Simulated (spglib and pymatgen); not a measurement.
## KSrYWO6: one structure

An unreduced description of a crystal follows.

```
KSrYWO6
1.0
    0.00000     4.19349     4.19349
    4.19349     4.19349     8.38698
    8.38698     8.38698     8.38698
K O Sr W Y
1 6 1 1 1
Direct
  0.11878   0.91390   0.46715
  0.65326   0.91390   0.94991
  0.11878   0.37942   0.48439
  0.58430   0.91390   0.48439
  0.11878   0.44838   0.94991
  0.65326   0.37942   0.48439
  0.58430   0.44838   0.94991
  0.11878   0.91390   0.96715
  0.11878   0.91390   0.71715
  0.11878   0.91390   0.21715
```

What is the symmetry of this crystal? Give space group, standard cell and sites.

Cubic, point group -43m, Pearson symbol cF40; the primitive cell holds 10 atoms. Sites, in one of the equivalent choices of origin:

Space group F-43m (No. 216); a = 8.3870 Å, b = 8.3870 Å, c = 8.3870 Å, α = 90.00°, β = 90.00°, γ = 90.00°

```tsv
atom	site	symmetry	x	y	z
K	4c	-43m	0.2500	0.2500	0.2500
Sr	4d	-43m	0.7500	0.7500	0.7500
Y	4b	-43m	0.5000	0.5000	0.5000
W	4a	-43m	0.0000	0.0000	0.0000
O	24f	2.mm	0.0000	0.0000	0.2328
```

The structure is the DFT-relaxed one (GGA, GGA+U or r2SCAN) of Materials Project entry mp-1516583. Worked out with spglib and pymatgen to 0.01 Å.
